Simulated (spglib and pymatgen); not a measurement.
An unreduced description of a crystal follows.

```xyz
20
Lattice="0.7936 5.2590 4.1308 2.2885 -4.9008 5.7997 6.5012 -4.4038 -6.6212" Properties=species:S:1:pos:R:3 pbc="T T T"
Ba     3.1870     1.2298     0.6238
Ba     7.6777    -3.5653     0.3765
Ba     6.2494    -2.2193    -3.6664
Ba     4.2389    -2.6106     2.7074
Ir     2.6331    -4.9708     5.4948
Ir     7.7597    -5.4634    -2.8577
Ir     3.5665    -0.8600     5.5712
Ir     6.1479    -5.4216     3.5597
Ir     4.3420    -4.3692    -0.4172
Ir     6.2877    -6.5698    -0.4947
Ir     2.2903    -2.2706    -0.3824
Ir     6.1674    -0.3212    -0.4322
Si     4.6462    -2.0687    -0.6226
Si     2.0406    -2.6712     5.3975
Si     7.6739    -3.6104     3.7334
Si     1.1606    -1.4242     1.4647
Si     4.5518    -0.5570     7.7128
Si     6.2653     0.0435     1.8665
Si     5.1627    -5.7245     1.4181
Si     2.7797     0.6880     3.9538
```

### Question
Reduce this cell to its standard setting and name the space group.

### Answer
Monoclinic, point group 2/m, Pearson symbol mP20; the primitive cell holds 20 atoms. Sites, in one of the equivalent choices of origin:

Space group P2₁/c (No. 14); a = 7.9304 Å, b = 6.7343 Å, c = 7.7555 Å, α = γ = 90.00°, β = 91.81°

```csv
atom,site,symmetry,x,y,z
Ba,4e,1,0.7649,0.3814,0.0019
Si,4e,1,0.0738,0.4190,0.3718
Si,4e,1,0.4361,0.1481,0.1863
Ir,4e,1,0.3790,0.3947,0.3859
Ir,4e,1,0.1372,0.1665,0.1702
```

The structure is the DFT-relaxed one (GGA, GGA+U or r2SCAN) of Materials Project entry mp-14561. Worked out with spglib and pymatgen to 0.01 Å.
